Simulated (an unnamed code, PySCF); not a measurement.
Gas-phase reaction (SMILES): COB(C)C [methoxy(dimethyl)borane] + N (NH3) -> CB(C)N [[amino(methyl)boranyl]methane] + CO (CH4O) [methanol]; ammonia cleaves one B-O bond, a model of a ligand-exchange step.

Structures are relaxed separately at B3LYP-D3(BJ)/def2-TZVP in the unnamed code, one conformer each, not searched for the lowest. Valence correlation only, unless marked. Spin-orbit coupling is left out. Non-relativistic. CBS(X,Y): correlation extrapolated as X^-3; Hartree-Fock from the larger set. The bracket is a focal-point correction in the basis named. Thermal terms are rigid-rotor harmonic-oscillator values from B3LYP-D3(BJ) frequencies (unnamed code or PySCF) at 298.15 K and 1 atm. 1 Eh = 627.5095 kcal/mol.

| species | E, RI-MP2/CBS(aug-cc-pVTZ,aug-cc-pVQZ)+[CCSD(T)-MP2]/aug-cc-pVTZ (unnamed code) (Eh) | E, PBE-D3(BJ)/def2-TZVPD (unnamed code + dftd3) (Eh) | H - E (Eh) |
|---|---|---|---|
| COB(C)C | -219.60084 | -219.65933 | 0.12836 |
| N (NH3) | -56.50756 | -56.51114 | 0.03799 |
| CB(C)N | -160.48757 | -160.53274 | 0.11171 |
| CO (CH4O) | -115.61566 | -115.63404 | 0.05533 |

Q: Work out ΔE and ΔH at 298.15 K at the first level, then ΔH at the second.

A: 
1. ΔE = [(-160.48757) + (-115.61566)] - [(-219.60084) + (-56.50756)] = 0.00517 Eh = 3.2 kcal/mol at RI-MP2/CBS(aug-cc-pVTZ,aug-cc-pVQZ)+[CCSD(T)-MP2]/aug-cc-pVTZ.
2. The terms H - E add up to 0.00069 Eh, so ΔH = (0.00517 + (0.00069))×627.5095 = 3.7 kcal/mol.
3. At PBE-D3(BJ)/def2-TZVPD the same steps give ΔE = 2.3 and ΔH = 2.7 kcal/mol, a shift of -1.0 from the first level.
4. These values are not checked against measurement here, since the tables used lack a sound gas-phase enthalpy of formation for at least one species.
